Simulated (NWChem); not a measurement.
A series in which one site is exchanged, each optimised at PBE0/def2-SVP with NWChem, gas phase unless a solvent is named. This build's default masses of Se (78.918 u) and Br (79.917 u) are each other's, which moves their modes by up to 0.6 %. For some, no frequency run checked for a minimum. def2 effective core potentials on I; no spin-orbit coupling.

A: [O+]#[C-]->[Cu][Cl] (CClCuO; site = Cl)
B: [O+]#[C-]->[Cu][I] (CCuIO; site = I)
C: [O+]#[C-]->[Cu][F] (CCuFO; site = F)
D: [O+]#[C-]->[Cu][Br] (CBrCuO; site = Br)

```tsv
quantity	A	B	C	D
dipole (D), PBE0/def2-SVP	4.84	4.92	4.47	…
orbital gap (eV), PBE0/def2-SVP	4.96	4.21	5.73	…
vertical ionisation energy, ΔSCF, PBE0/def2-SVP (eV)	9.96	8.97	10.42	…
```

**Question.** What belongs in the gaps?

**Answer.** 
- dipole (D), PBE0/def2-SVP, D: 4.91
- orbital gap (eV), PBE0/def2-SVP, D: 4.65
- vertical ionisation energy, ΔSCF, PBE0/def2-SVP (eV), D: 9.58
